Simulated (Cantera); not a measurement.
Source: NASA polynomial tables (part measured, part estimated), evaluated in Cantera. Values are per mole of reaction as written; species without (g) are pure solids or liquids, kept so even where they would boil at 1 bar.

Problem. Between 300 and 923 K, where is each reaction favourable under standard conditions?
- 3 K2S + 2 NF3(g) → 3 S + 6 KF + 2 N(g)
- SF6(g) + 2 K(g) → 6 F(g) + K2S

Solution. 
- 3 K2S + 2 NF3(g) → 3 S + 6 KF + 2 N(g): ΔG° is -1054 kJ at 300 K and -1057 kJ at 923 K; it stays negative (K > 1). ΔH° is -1020 kJ and ΔS° 40 J/K at 923 K.
- SF6(g) + 2 K(g) → 6 F(g) + K2S: ΔG° is 1006 kJ at 300 K and 701 kJ at 923 K; it stays positive (K < 1). ΔH° is 1168 kJ and ΔS° 506 J/K at 923 K.
